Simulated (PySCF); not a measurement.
Gas-phase reaction: GeH₃ + SiH₄ = H₃SiGeH₃ + H

Computed with PySCF and rigid-rotor harmonic-oscillator thermochemistry at 1 bar. † marks an energy on the PBE0/def2-TZVP geometry and frequencies; other levels use their own. MP2 freezes the core. 6-31G* has spherical d functions here. Open shells (unrestricted): GeH₃ (multiplicity 2), H (multiplicity 2); the rest are closed-shell singlets. B3LYP is the form with VWN-RPA correlation. Ge: all electrons, no relativistic terms. GeH₃: computed as isolated molecules; such fragments, hydroxides, amides, oligomers or adducts are transient or little studied in the gas. MP2 isn't extrapolated to the basis-set limit; its ΔH°(298 K) is 69.3 kJ in def2-SVP and 64.3 kJ in def2-TZVPP. The harmonic model lacks anharmonicity and excited electronic states, which grow with temperature; levels with a mode under 35 cm⁻¹ are left out. Internal rotation in H₃SiGeH₃ is treated as a harmonic vibration of one conformer, which makes the entropy rough.

```
level               ΔE electronic, kJ  ΔH°(298 K), kJ  ΔS°(298 K), J/K  ΔG°(2000 K), kJ
------------------  -----------------  --------------  ---------------  ---------------
B3LYP/6-31G*                       99              90              -27              103
B3LYP/def2-TZVP†                  102              93              -27              106
MP2/def2-SVP†                      78              69              -27               82
PBE/def2-SVP                       73              66              -26               78
PBE0/def2-SVP†                     75              67              -27               80
ωB97X-V/def2-TZVP†                 78              70              -27               83
```
ΔH° is lowest at PBE/def2-SVP and highest at B3LYP/def2-TZVP†. No reference value is set beside these.
